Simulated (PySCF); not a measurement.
A run for PySCF: D3(BJ) and D4 dispersion corrections on C3H10O2 (a complex), monomers drawn apart or pushed together.

```python
from pyscf import gto
from pyscf.dispersion import dftd3, dftd4

mol = gto.M(
    atom='''
    O    -0.50999344   -0.24998942    0.81977079
    H    -0.89635129    0.48937373    0.34103602
    H    -0.84043481   -0.16947427    1.73175371
    C     1.20532142   -1.13843060    4.65858636
    C     0.29713971    0.03391227    4.99691224
    C     0.86775384    1.36692564    4.55288588
    O    -0.98190449   -0.10264911    4.33872803
    H     2.16769474   -1.03511960    5.16372165
    H     1.37763057   -1.18535378    3.58214640
    H     0.76224956   -2.08439572    4.98073822
    H     0.12009292    0.06041284    6.07889562
    H     0.17574179    2.17606991    4.78810567
    H     1.04698500    1.35960603    3.47649465
    H     1.81328982    1.56075580    5.06103578
    H    -1.37050116   -0.94744279    4.59264283
    ''',
    basis='def2-svp',
    charge=0, spin=0, verbose=0, max_memory=1800)
d3, d4 = {}, {}
for xc in ['hf', 'pbe', 'blyp', 'revpbe', 'tpss', 'r2scan', 'b3lyp', 'pbe0', 'bhlyp', 'camb3lyp', 'b2plyp']:
    d3[xc] = float(dftd3.DFTD3Dispersion(mol, xc=xc, version='d3bj', atm=False).get_dispersion()['energy'])
    print(f'D3(BJ) {xc:10s} {d3[xc]:14.8f} Eh')
for xc in ['hf', 'pbe', 'blyp', 'revpbe', 'tpss', 'r2scan', 'b3lyp', 'pbe0', 'bhlyp', 'camb3lyp', 'b2plyp']:
    d4[xc] = float(dftd4.DFTD4Dispersion(mol, xc={'camb3lyp': 'cam-b3lyp'}.get(xc, xc), atm=True).get_dispersion()['energy'])
    print(f'D4     {xc:10s} {d4[xc]:14.8f} Eh')
```

The log:

```
D3(BJ) hf            -0.06435181 Eh
D3(BJ) pbe           -0.00871824 Eh
D3(BJ) blyp          -0.01735482 Eh
D3(BJ) revpbe        -0.02227619 Eh
D3(BJ) tpss          -0.01065936 Eh
D3(BJ) r2scan        -0.00258613 Eh
D3(BJ) b3lyp         -0.01409616 Eh
D3(BJ) pbe0          -0.00733796 Eh
D3(BJ) bhlyp         -0.01052588 Eh
D3(BJ) camb3lyp      -0.00627655 Eh
D3(BJ) b2plyp        -0.00626303 Eh
D4     hf            -0.02830039 Eh
D4     pbe           -0.00762107 Eh
D4     blyp          -0.01676972 Eh
D4     revpbe        -0.02644676 Eh
D4     tpss          -0.01025102 Eh
D4     r2scan        -0.00213570 Eh
D4     b3lyp         -0.01190750 Eh
D4     pbe0          -0.00642980 Eh
D4     bhlyp         -0.00802206 Eh
D4     camb3lyp      -0.00638490 Eh
D4     b2plyp        -0.00534547 Eh
```

The run finished.

Cost: roughly 0.09 core-seconds.
